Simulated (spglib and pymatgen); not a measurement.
## La₂CdRh₂: a form to analyse

Space group P4/mbm (No. 127); a = 7.766 Å, b = 7.766 Å, c = 3.875 Å, α = 90.00°, β = 90.00°, γ = 90.00°

```
atom  site  symmetry       x       y       z
----  ----  --------  ------  ------  ------
La      4h      m.2m  0.3339  0.1661  0.5000
Cd      2a     4/m..  0.0000  0.0000  0.0000
Rh      4g      m.2m  0.1399  0.3601  0.0000
```

Question: List the strongest reflections for Cu Kα radiation (λ = 1.54184 Å).

Answer: Simulated powder pattern, Cu Kα, λ = 1.54184 Å (kinematic, ideal powder, no thermal factors, no anomalous dispersion; the 30 strongest lines at most, above 1 %, up to 2θ = 90°):

```csv
2θ (°),I/Imax (%),hkl
16.14,2.0,(110)
28.19,6.0,(111)
32.61,7.9,(220)
32.65,19,(201)
34.69,100,(211)
36.59,45,(310)
41.95,2.1,(320)
43.64,3.8,(311)
46.79,3.9,(400)
46.90,14,(002)
48.32,2.8,(410)
48.35,3.1,(321)
49.82,6.7,(330)
52.71,5.4,(420)
54.14,14,(411)
55.53,4.7,(331)
58.29,2.9,(222)
60.91,19,(312)
65.90,5.5,(511)
68.33,3.4,(440)
68.41,2.5,(402)
69.56,16,(521)
70.82,4.6,(332)
73.12,5.1,(600)
73.14,2.1,(441)
73.20,3.9,(422)
79.11,8.9,(213)
82.39,3.1,(621)
83.53,4.6,(541)
86.99,3.6,(442)
```

The structure is the DFT-relaxed one (GGA, GGA+U or r2SCAN) of Materials Project entry mp-13429. Analysis: spglib and pymatgen, 0.01 Å.
